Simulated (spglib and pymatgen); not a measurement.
A powder of Sr2ZnMoO6 is cubic.

Simulated powder pattern, Cu Kα, λ = 1.54184 Å (kinematic, ideal powder, no thermal factors, no anomalous dispersion; the 18 strongest lines at most, above 1 %, up to 2θ = 90°):

```
2θ (°)  I/Imax (%)
------  ----------
19.10          2.7
22.09          1.2
31.45          100
38.77          4.2
45.07           36
55.99           39
65.64           21
74.59           17
83.18          6.9
```

### Question
Index the lines and give the lattice centring and cell parameters.

### Answer
With 1/d² = (h² + k² + l²)/a², the values of sin²θ stand in the ratios 3 : 4 : 8 : 12 : 16 : 24 : 32 : 40 : 48. Centring F, a = b = c = 8.0465 Å, α = β = γ = 90.00°. Lines: 19.10° (111), 22.09° (200), 31.45° (220), 38.77° (222), 45.07° (400), 55.99° (422), 65.64° (440), 74.59° (620), 83.18° (444). The structure behind the pattern has space group Fm-3m (No. 225); the lines alone need not fix it.

The structure is the DFT-relaxed one (GGA, GGA+U or r2SCAN) of Materials Project entry mp-18829. Analysis: spglib and pymatgen, 0.01 Å.
